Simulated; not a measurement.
H5BSi2, SMILES `B1[SiH2][SiH2]1` (charge 0, multiplicity 1).

Cartesian coordinates (Å):
SMILES: [SiH2]1B[SiH2]1
```xyz
8

B     -0.1033     1.1947    -0.0797
Si     1.2985    -0.0073     0.2627
Si    -1.3008    -0.2513    -0.0531
H     -0.0840     2.0629    -0.8929
H      1.2448    -1.0625     1.3037
H      2.5931    -0.0843    -0.4669
H     -1.2998    -1.3027     0.9931
H     -2.3485    -0.5494    -1.0668
```
Charge 0, spin multiplicity 1.

Frozen-core energies in 6-31g from the program at a geometry from PBE0-D3(BJ)/def2-TZVP; the HF reference has <S^2> = 0.00 and the T1 diagnostic is 0.013.

```csv
level,energy (Ha)
HF,-605.23301
MP2,-605.40779
CCSD,-605.44808
```

Q: Estimate the energies of CCSD(T), CCSDT and CCSDT(Q), and give each level's difference from CCSDT(Q).

A: 
```
level     energy (Ha)  difference from CCSDT(Q) (mHa)
--------  -----------  ------------------------------
MP2        -605.40779                           49.21
CCSD       -605.44808                            8.91
CCSD(T)    -605.45545                            1.55
CCSDT      -605.45662                            0.37
CCSDT(Q)   -605.45699                            0.00
```
